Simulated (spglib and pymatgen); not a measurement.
This cell was written in a non-standard basis with a shifted origin.

```yaml
crystal:
  lattice:
    - [6.15634, -6.18182, -8.74965]
    - [-12.32906, 0.00000, 8.74965]
    - [-6.17272, 0.00000, 0.00000]
  atoms:
    - { symbol: Ba, position: [0.66300, 0.99306, 0.72231] }
    - { symbol: Ba, position: [0.15262, 0.98268, 0.73269] }
    - { symbol: Ba, position: [0.65262, 0.48156, 0.73289] }
    - { symbol: Ba, position: [0.16300, 0.49194, 0.72251] }
    - { symbol: La, position: [0.15781, 0.73731, 0.72760] }
    - { symbol: La, position: [0.65781, 0.73731, 0.72760] }
    - { symbol: O, position: [0.91301, 0.98765, 0.76551] }
    - { symbol: O, position: [0.40261, 0.48697, 0.68969] }
    - { symbol: O, position: [0.87393, 0.45185, 0.76002] }
    - { symbol: O, position: [0.90261, 0.47725, 0.27591] }
    - { symbol: O, position: [0.16574, 0.01442, 0.18329] }
    - { symbol: O, position: [0.64988, 0.99856, 0.19915] }
    - { symbol: O, position: [0.37393, 0.45501, 0.26294] }
    - { symbol: O, position: [0.44169, 0.02277, 0.69518] }
    - { symbol: O, position: [0.41301, 0.99737, 0.17929] }
    - { symbol: O, position: [0.66574, 0.47606, 0.25605] }
    - { symbol: O, position: [0.14988, 0.46020, 0.27191] }
    - { symbol: O, position: [0.94169, 0.01961, 0.19226] }
    - { symbol: Sb, position: [0.15781, 0.23731, 0.72760] }
    - { symbol: Sb, position: [0.65781, 0.23731, 0.72760] }
```

### Question
Reduce this cell to its standard setting and name the space group.

### Answer
Monoclinic, point group 2/m, Pearson symbol mP20; the primitive cell holds 20 atoms. Sites, in one of the equivalent choices of origin:

Space group P2₁/c (No. 14); a = 6.1727 Å, b = 6.1818 Å, c = 10.6985 Å, α = γ = 90.00°, β = 125.13°

```json
[
 {"atom": "Ba", "site": "4e", "symmetry": "1", "x": "0.2495", "y": "0.9948", "z": "0.2506"},
 {"atom": "La", "site": "2b", "symmetry": "-1", "x": "0.5000", "y": "0.5000", "z": "0.5000"},
 {"atom": "Sb", "site": "2c", "symmetry": "-1", "x": "0.0000", "y": "0.0000", "z": "0.5000"},
 {"atom": "O", "site": "4e", "symmetry": "1", "x": "0.2328", "y": "0.5079", "z": "0.2308"},
 {"atom": "O", "site": "4e", "symmetry": "1", "x": "0.2470", "y": "0.2839", "z": "0.0016"},
 {"atom": "O", "site": "4e", "symmetry": "1", "x": "0.7883", "y": "0.2552", "z": "0.0049"}
]
```

The structure is the DFT-relaxed one (GGA, GGA+U or r2SCAN) of Materials Project entry mp-556375. By spglib and pymatgen, symprec 0.01 Å.
